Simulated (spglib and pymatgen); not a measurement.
A powder of Ce4MgRu is cubic.

Simulated powder pattern, Cu Kα, λ = 1.54184 Å (kinematic, ideal powder, no thermal factors, no anomalous dispersion; the 18 strongest lines at most, above 1 %, up to 2θ = 90°):

| 2θ (°) | I/Imax (%) |
|---|---|
| 11.11 | 28 |
| 28.20 | 46 |
| 31.78 | 57 |
| 33.76 | 100 |
| 36.86 | 41 |
| 38.61 | 7.9 |
| 47.04 | 11 |
| 50.84 | 12 |
| 54.44 | 16 |
| 56.61 | 51 |
| 57.89 | 15 |
| 67.56 | 11 |
| 69.48 | 10 |
| 70.62 | 14 |
| 82.42 | 9.6 |
| 84.22 | 11 |
| 85.30 | 15 |
| 87.09 | 17 |

Q: Index the lines and give the lattice centring and cell parameters.

A: Centring F, a = b = c = 13.796 Å, α = β = γ = 90.00°. Lines: 11.11° (111), 28.20° (331), 31.78° (422), 33.76° (511)+(333), 36.86° (440), 38.61° (531), 47.04° (551)+(711), 50.84° (553)+(731), 54.44° (733), 56.61° (822)+(660), 57.89° (555)+(751), 67.56° (933)+(755), 69.48° (10 2 0)+(862), 70.62° (951)+(773), 82.42° (973)+(11 3 3), 84.22° (884)+(12 0 0), 85.30° (11 5 1)+(777), 87.09° (10 6 4)+(12 2 2). The structure behind the pattern has space group F-43m (No. 216); the lines alone need not fix it.

Coordinates from mp-866461 of the Materials Project (computed, not measured). Analysis: spglib and pymatgen, 0.01 Å.
